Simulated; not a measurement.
PBE against PBE0 for [silole]+. Each level is taken at its own relaxed geometries (where no basis is named, def2-TZVP; DFT functionals carry a dispersion term only where D3 is named).

The structure compared is the lowest at PBE0 among those that both levels reach and that pass the checks made (modes over 15 cm⁻¹, clear bonding, no singlet with degenerate open orbitals and, where defined, T1 under 0.022 for singlets or 0.03 for open shells and <S²> within 0.1 of the pure value). Its geometry at PBE0:

```xyz
11

C     -1.0584     0.7637    -0.3601
C      0.2293     1.2770    -0.2551
Si     1.4194    -0.0937     0.2684
C     -0.0431    -1.2895     0.2895
C     -1.2047    -0.6142    -0.0676
H     -1.9132     1.3688    -0.6480
H      0.4245     2.3242    -0.4631
H      1.9874     0.1313     1.6134
H      2.4055    -0.4211    -0.7816
H     -0.0715    -2.3479     0.5283
H     -2.1751    -1.0987    -0.1242
```
Charge +1, spin multiplicity 2.

| quantity | PBE | r2SCAN | B3LYP (VWN5) | PBE0 | PBE − PBE0 |
|---|---|---|---|---|---|
| mean C–C bond of the doublet (Å) | 1.409 | 1.403 | 1.402 | 1.399 | +0.010 |
| mean C–H bond of the doublet (Å) | 1.093 | 1.086 | 1.084 | 1.086 | +0.007 |
| mean C–Si bond of the doublet (Å) | 1.898 | 1.889 | 1.897 | 1.889 | +0.009 |
| mean Si–H bond of the doublet (Å) | 1.488 | 1.477 | 1.473 | 1.477 | +0.011 |
| highest mode of the doublet (cm⁻¹) | 3130 | 3198 | 3197 | 3217 | -87 |
| harmonic zero-point energy of the doublet (kcal/mol) | 49.33 | 50.68 | 50.99 | 51.10 | -1.77 |

Open shells are unrestricted. Only some starts were tried; other isomers or loose complexes may lie lower. Multiplicity 4 is left out (unconverged or unlike at the two levels, or too high above the lowest end found). Modes are matched by rank, not by symmetry. The multiplicity alone is fixed; the levels may sit in different spatial states. 

PBE0 is itself an approximate functional, so these are differences between two approximations. Differences are taken before rounding.
Like structures have the same bonds, angles within 12° and torsions within 30°; open shells and d-metal species must also agree within 0.045 Å and 12 % in the top mode, and such a diatomic may not be both longer by over 0.015 Å and stiffer by over 3 % at one level, to screen out the grossest mismatches of electronic state.
Bonds are judged by distance (1.2 times the sum of covalent radii, 1.32 for bridging hydrogen, 1.5 where pieces are held stiffly; atoms across a flat four-ring of two O, N, S or halogen bridges, and doubly bridged s-block atoms, are not joined).
